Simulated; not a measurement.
The gradient vanishes at this geometry of [Al(Me)2(OH)]+.

```xyz
11

Al    -0.2568     0.4975     1.1570
C     -1.0557    -1.4546     0.0950
H     -0.4048    -1.8818    -0.6584
H     -1.8817    -0.8259    -0.2496
H     -1.1647    -1.9934     1.0332
C      0.3914     1.5276    -0.8680
H      0.9346     0.8975    -1.5620
H      0.9425     2.3180    -0.3642
H     -0.6803     1.6619    -1.0405
O      1.2729    -0.1336     1.5004
H      1.9025    -0.6130     0.9570
```
Charge +1, spin multiplicity 4.

Question: Minimum or saddle, according to PBE0/def2-TZVP, unrestricted?

Answer: Minimum. Harmonic wavenumbers (cm⁻¹): 63, 87, 119, 127, 156, 175, 203, 230, 318, 362, 374, 417, 571, 823, 936, 954, 1346, 1357, 1405, 1411, 3040, 3046, 3204, 3208, 3266, 3267, 3903. At this level the state lies 84.0 kcal/mol above the end found at multiplicity 2. At this point <S²> = 3.76.
